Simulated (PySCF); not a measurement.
Gas-phase reaction: TiF₄ + 4 HBr → TiBr₄ + 4 F + 4 H

Energies from PySCF (xtb for GFN2), thermal terms from the rigid-rotor harmonic-oscillator model, ideal gas at 1 bar. † marks an energy on the PBE0/def2-TZVP geometry and frequencies; other levels use their own. MP2 freezes the core. 6-31G* has spherical d functions here. Open shells (unrestricted): F (multiplicity 2, electronic degeneracy 6), H (multiplicity 2); the rest are closed-shell singlets. GFN2 has no spin-polarisation term. Spin-orbit splitting is ignored; it lowers the true energy and changes the entropy of F. Br: all electrons, no relativistic terms. MP2 isn't extrapolated to the basis-set limit; its ΔH°(298 K) is 2235.8 kJ in def2-SVP and 2302.8 kJ in def2-TZVPP. The harmonic model lacks anharmonicity and excited electronic states, which grow with temperature; levels with a mode under 35 cm⁻¹ are left out. Soft modes under 120 cm⁻¹ make the harmonic entropy rough for TiBr₄.

| level | ΔE electronic, kJ | ΔH°(298 K), kJ | ΔS°(298 K), J/K | ΔG°(2500 K), kJ |
|---|---|---|---|---|
| GFN2-xTB | 2699 | 2652 | 405 | 1493 |
| HF/6-31G* | 1752 | 1689 | 401 | 522 |
| MP2/def2-SVP† | 2293 | 2236 | 400 | 1078 |
| PBE/def2-TZVP† | 2446 | 2389 | 400 | 1232 |
| PBE0/def2-TZVP | 2345 | 2288 | 400 | 1130 |
| r2SCAN/def2-TZVP† | 2381 | 2324 | 400 | 1167 |
| LDA/def2-TZVP† | 2768 | 2710 | 400 | 1553 |
ΔH° is lowest at HF/6-31G* and highest at LDA/def2-TZVP†. No reference value is set beside these.
